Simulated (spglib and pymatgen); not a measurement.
Space group Amm2 (No. 38); a = 6.037 Å, b = 11.626 Å, c = 11.615 Å, α = 90.00°, β = 90.00°, γ = 90.00°

```json
[
 {"atom": "Cs", "site": "2b", "symmetry": "mm2", "x": "0.5000", "y": "0.5000", "z": "0.9944"},
 {"atom": "Cs", "site": "2b", "symmetry": "mm2", "x": "0.5000", "y": "0.5000", "z": "0.4969"},
 {"atom": "Pb", "site": "4d", "symmetry": "m..", "x": "0.0000", "y": "0.2495", "z": "0.2422"},
 {"atom": "Br", "site": "4d", "symmetry": "m..", "x": "0.0000", "y": "0.3126", "z": "0.4928"},
 {"atom": "Br", "site": "4e", "symmetry": "m..", "x": "0.5000", "y": "0.2466", "z": "0.2396"},
 {"atom": "Br", "site": "2a", "symmetry": "mm2", "x": "0.0000", "y": "0.0000", "z": "0.3065"},
 {"atom": "Br", "site": "2a", "symmetry": "mm2", "x": "0.0000", "y": "0.0000", "z": "0.6811"}
]
```

In the conventional cell, repeated periodically, the Cs atom at (0.5000, 0.5000, 0.4969) of the first cell is replaced by Sc; no atom relaxes.

What space group results, and how do the sites split?

Orthorhombic, point group mm2 (order 4, from 4), Pearson symbol oP20. (No energy is implied.) Sites in one of the equivalent settings:

Space group Pmm2 (No. 25); a = 6.0374 Å, b = 11.6258 Å, c = 11.6151 Å, α = β = γ = 90.00°

| atom | site | symmetry | x | y | z |
|---|---|---|---|---|---|
| Cs | 1c | mm2 | 0.5000 | 0.0000 | 0.4944 |
| Cs | 1c | mm2 | 0.5000 | 0.0000 | 0.9968 |
| Pb | 2g | m.. | 0.0000 | 0.2505 | 0.7422 |
| Br | 2g | m.. | 0.0000 | 0.3126 | 0.4928 |
| Br | 2h | m.. | 0.5000 | 0.2534 | 0.7396 |
| Br | 1a | mm2 | 0.0000 | 0.0000 | 0.3065 |
| Br | 1a | mm2 | 0.0000 | 0.0000 | 0.6811 |
| Cs | 1d | mm2 | 0.5000 | 0.5000 | 0.9943 |
| Sc | 1d | mm2 | 0.5000 | 0.5000 | 0.4969 |
| Pb | 2g | m.. | 0.0000 | 0.2495 | 0.2422 |
| Br | 2g | m.. | 0.0000 | 0.1874 | 0.9928 |
| Br | 2h | m.. | 0.5000 | 0.2466 | 0.2396 |
| Br | 1b | mm2 | 0.0000 | 0.5000 | 0.8065 |
| Br | 1b | mm2 | 0.0000 | 0.5000 | 0.1811 |

The structure is the DFT-relaxed one (GGA, GGA+U or r2SCAN) of Materials Project entry mp-1120725. Worked out with spglib and pymatgen to 0.01 Å.
